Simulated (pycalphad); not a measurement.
# Phase fractions of Al-11.1W (at.%)

Source of the numbers: pycalphad with the COST 507 light-alloy database (1999); pressure 1 atm. The database dates from 1999; later assessments differ in places, in temperatures and in the compounds included. Amounts are mole fractions of atoms. Kinetics are ignored, which matters at the lower temperatures.

| T (K) | liquid | AL4W | AL5W | AL12W |
|---|---|---|---|---|
| 1600 | 1.000 | - | - | - |
| 1550 | 0.653 | 0.347 | - | - |
| 1500 | 0.557 | 0.443 | - | - |
| 1450 | … | … | - | - |
| 1400 | 0.490 | 0.510 | - | - |
| 1350 | 0.475 | 0.525 | - | - |
| 1300 | 0.465 | 0.535 | - | - |
| 1250 | 0.458 | 0.542 | - | - |
| 1200 | 0.454 | 0.546 | - | - |
| 1125 | 0.338 | - | 0.662 | - |
| 1075 | 0.336 | - | 0.664 | - |
| 1025 | 0.335 | - | 0.665 | - |
| 975 | 0.335 | - | 0.665 | - |
| 925 | - | - | 0.380 | 0.620 |
| 875 | - | - | 0.380 | 0.620 |
| 825 | - | - | 0.380 | 0.620 |
| 775 | - | - | 0.380 | 0.620 |
| 725 | - | - | 0.380 | 0.620 |
| 675 | - | - | 0.380 | 0.620 |
| 625 | - | - | 0.380 | 0.620 |
| 575 | - | - | 0.380 | 0.620 |
| 525 | - | - | 0.380 | 0.620 |

### Question
Complete the blanks.

### Answer

- 1450, liquid: 0.514
- 1450, AL4W: 0.486

Database names, with the compositions (at.%) that they take in these runs: AL4W: Al 80 W 20; AL5W: Al 83 W 17; AL12W: Al 92 W 8.
